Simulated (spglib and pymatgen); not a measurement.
**Ag5Hg4P8Cl5: a form to analyse**

Space group C2/m (No. 12); a = 14.6495 Å, b = 11.1511 Å, c = 6.3610 Å, α = γ = 90.00°, β = 103.58°

```
atom  site  symmetry       x       y       z
----  ----  --------  ------  ------  ------
Ag      4g         2  0.0000  0.1465  0.0000
Ag      4i         m  0.2955  0.5000  0.0547
Ag      2b       2/m  0.0000  0.5000  0.0000
Hg      8j         1  0.3464  0.1715  0.4670
P       8j         1  0.0527  0.1512  0.4003
P       4i         m  0.1418  0.0000  0.5543
P       4i         m  0.2404  0.0000  0.3412
Cl      8j         1  0.1386  0.3351  0.0230
Cl      2d       2/m  0.0000  0.5000  0.5000
```

Which reflections appear in the electron diffraction pattern down [100]?

one of each Friedel pair, out to 0.56 1/Å (kinematic intensities, thin crystal, no double diffraction; above 0.5 % of the strongest):

| hkl | g (1/Å) | d (Å) | I (%) |
|---|---|---|---|
| 001 | 0.162 | 6.183 | 5.1 |
| 021 | 0.242 | 4.141 | 4.0 |
| 0 2 -1 | 0.242 | 4.141 | 4.0 |
| 002 | 0.323 | 3.092 | 100 |
| 040 | 0.359 | 2.788 | 0.5 |
| 041 | 0.393 | 2.541 | 0.7 |
| 0 4 -1 | 0.393 | 2.541 | 0.7 |
| 042 | 0.483 | 2.070 | 1.1 |
| 0 4 -2 | 0.483 | 2.070 | 1.1 |
| 003 | 0.485 | 2.061 | 1.5 |
| 023 | 0.517 | 1.933 | 2.2 |
| 0 2 -3 | 0.517 | 1.933 | 2.2 |
| 060 | 0.538 | 1.859 | 71 |
| 061 | 0.562 | 1.780 | 1.0 |
| 0 6 -1 | 0.562 | 1.780 | 1.0 |

Structure: Materials Project mp-568540, relaxed with DFT. Worked out with spglib and pymatgen to 0.01 Å.
